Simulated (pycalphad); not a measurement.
All values are pycalphad results on the COST 507 light-alloy database (1999) (1 atm), not direct measurements. The data set is of 1999 and partly superseded. Amounts are mole fractions of atoms.

### Question
Give the equilibrium state of Al-24.15Sn (wt.%) at 327 °C.

### Answer
FCC_A1, fraction 0.928, with 0.09 Sn wt.%; LIQUID, fraction 0.072, with 98.6 Sn wt.%.

### Question
Give the equilibrium state of Al-24.15Sn (wt.%) at 87 °C.

### Answer
FCC_A1, fraction 0.932, with <0.01 Sn wt.%; BCT_A5, fraction 0.068, with 99.98 Sn wt.%.

FCC_A1 is fcc; BCT_A5 is bct (Sn).
